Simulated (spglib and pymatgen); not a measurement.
## GaAgSeS: a form to analyse

```cif
data_Ag4Ga4S4Se4
_chemical_formula_sum 'Ga4 Ag4 Se4 S4'
_space_group_name_H-M_alt 'Cc'
_space_group_IT_number 9
_space_group_name_Hall 'C -2yc'
_cell_length_a 8.39344
_cell_length_b 8.39441
_cell_length_c 6.81149
_cell_angle_alpha 90.000
_cell_angle_beta 127.254
_cell_angle_gamma 90.000
loop_
_space_group_symop_operation_xyz
  'x, y, z'
  'x, -y, z+1/2'
  'x+1/2, y+1/2, z'
  'x+1/2, -y+1/2, z+1/2'
loop_
_atom_site_label
_atom_site_type_symbol
_atom_site_symmetry_multiplicity
_atom_site_Wyckoff_symbol
_atom_site_fract_x
_atom_site_fract_y
_atom_site_fract_z
_atom_site_occupancy
Ga1 Ga 4 a 0.36976 0.11723 0.00029 1
Ag1 Ag 4 a 0.38390 0.36779 0.49963 1
Se1 Se 4 a 0.23366 0.64117 0.25050 1
S1 S 4 a 0.26767 0.10618 0.24959 1
```

Which lines does a powder of this crystal give with Ag Kα radiation (λ = 0.560885 Å)?

Simulated powder pattern, Ag Kα, λ = 0.560885 Å (kinematic, ideal powder, no thermal factors, no anomalous dispersion; the 30 strongest lines at most, above 1 %, up to 2θ = 30°):

```
2θ (°)  I/Imax (%)             hkl
------  ----------  --------------
6.15           7.5           (110)
9.63            46           (200)
9.69           100           (021)
9.76            55        (-2 0 2)
10.38         10.0           (111)
10.85          9.8        (-2 2 1)
12.48          8.9           (130)
15.36           52  (040)+(-4 0 2)
16.03           49           (221)
16.19           47        (-2 2 3)
16.60          6.2        (-3 3 2)
18.13           21        (-4 2 1)
18.16           15           (240)
18.23           19        (-2 4 2)
18.27           13        (-4 2 3)
19.36          8.5           (202)
19.45           17     (023)+(042)
19.55          6.5        (-2 0 4)
21.79           17        (-4 4 2)
23.88          7.7           (004)
23.90          6.9           (061)
24.73          7.6  (421)+(-1 5 3)
24.80          7.3           (242)
24.96          5.7        (-2 4 4)
25.03          7.9        (-4 2 5)
27.08          8.1        (-6 2 1)
27.17          8.0           (261)
27.26          7.9        (-2 6 3)
27.36          7.8        (-6 2 5)
28.52          7.8           (044)
```

Structure: Materials Project mp-1224820, relaxed with DFT. (spglib and pymatgen; tolerance 0.01 Å.)
